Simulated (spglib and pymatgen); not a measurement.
This cell was written in a non-standard basis with a shifted origin.

```
Li(CeGe)4
1.0
    7.38650     0.00000     7.99649
    7.38650   -15.02967     7.99649
    7.38650     0.00000     0.00000
Ce Ge Li
16 16 4
Direct
  0.29049   0.27910   0.08129
  0.82681   0.74849   0.77058
  0.64985   0.55349   0.10278
  0.64985   0.05349   0.14254
  0.04671   0.52288   0.08129
  0.18617   0.52288   0.44183
  0.52181   0.05349   0.77058
  0.95485   0.74849   0.14254
  0.04671   0.02288   0.43153
  0.29049   0.77910   0.43153
  0.42995   0.77910   0.79207
  0.95485   0.24849   0.10278
  0.18617   0.02288   0.79207
  0.82681   0.24849   0.73082
  0.52181   0.55349   0.73082
  0.42995   0.27910   0.44183
  0.67174   0.18681   0.62957
  0.85276   0.40099   0.34779
  0.23328   0.18681   0.56803
  0.24338   0.61517   0.62957
  0.23328   0.68681   0.24379
  0.80492   0.61517   0.56803
  0.62390   0.40099   0.07665
  0.67174   0.68681   0.30533
  0.80492   0.11517   0.24379
  0.62390   0.90099   0.52557
  0.24338   0.11517   0.30533
  0.06617   0.40099   0.87130
  0.06617   0.90099   0.84638
  0.41049   0.40099   0.02698
  0.85276   0.90099   0.79671
  0.41049   0.90099   0.00206
  0.95888   0.40099   0.62374
  0.51778   0.90099   0.24962
  0.51778   0.40099   0.56484
  0.95888   0.90099   0.30852
```

Determine the space group and list the independent atoms.

Orthorhombic, point group mmm, Pearson symbol oP36; the primitive cell holds 36 atoms. Sites, in one of the equivalent choices of origin:

Space group Pnma (No. 62); a = 7.3865 Å, b = 15.0297 Å, c = 7.9965 Å, α = β = γ = 90.00°

```csv
atom,site,symmetry,x,y,z
Li,4c,.m.,0.1576,0.2500,0.5294
Ce,8d,1,0.0199,0.5975,0.1860
Ce,8d,1,0.3249,0.1281,0.1803
Ge,8d,1,0.1621,0.0358,0.4692
Ge,4c,.m.,0.0125,0.2500,0.0778
Ge,4c,.m.,0.2245,0.7500,0.3644
```

Coordinates from mp-1197625 of the Materials Project (computed, not measured). By spglib and pymatgen, symprec 0.01 Å.
